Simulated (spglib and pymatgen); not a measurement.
Total pair distribution g(r) of the ideal crystal, all pairs weighted alike, broadened by a Gaussian of σ = 0.08 Å:

(r (Å), g(r)): (2.3, 0.00); (2.4, 0.03); (2.5, 0.62); (2.6, 2.56); (2.7, 2.45); (2.8, 0.84); (2.9, 1.46); (3.0, 2.44); (3.1, 3.27); (3.2, 2.80); (3.3, 1.34); (3.4, 0.64); (3.5, 0.25); (3.6, 0.71); (3.7, 1.19); (3.8, 0.55); (3.9, 0.39); (4.0, 0.32); (4.1, 0.39); (4.2, 0.46); (4.3, 0.54); (4.4, 0.80); (4.5, 1.42); (4.6, 1.79); (4.7, 0.85); (4.8, 0.42); (4.9, 0.42); (5.0, 0.60); (5.1, 0.57); (5.2, 1.06); (5.3, 1.75); (5.4, 1.49); (5.5, 1.80); (5.6, 1.88); (5.7, 1.11); (5.8, 1.10); (5.9, 1.27); (6.0, 0.62)

**Question.** Pick the candidate that matches the pair distribution.
A) Ti2Co3Sn2, R3m, hexagonal axes (No. 160), a = b = 4.2334 Å, c = 20.5289 Å, α = β = 90.00°, γ = 120.00°
B) HoMgSn, I4/mmm (No. 139), a = b = 4.3674 Å, c = 15.7907 Å, α = β = γ = 90.00°
C) HoCoSn, Pnma (No. 62), a = 7.2981 Å, b = 4.5762 Å, c = 7.4262 Å, α = β = γ = 90.00°
D) Co3(SnS)2, R-3m, hexagonal axes (No. 166), a = b = 5.3624 Å, c = 13.0175 Å, α = β = 90.00°, γ = 120.00°

**Answer.** C, HoCoSn, Pnma (No. 62), a = 7.2981 Å, b = 4.5762 Å, c = 7.4262 Å, α = β = γ = 90.00°

Other candidates: Co3(SnS)2, DFT-relaxed, Materials Project mp-19807; HoMgSn, DFT-relaxed, Materials Project mp-977388; Ti2Co3Sn2, DFT-relaxed, Materials Project mp-1217124.

Structure: Materials Project mp-5601, relaxed with DFT. Worked out with spglib and pymatgen to 0.01 Å.
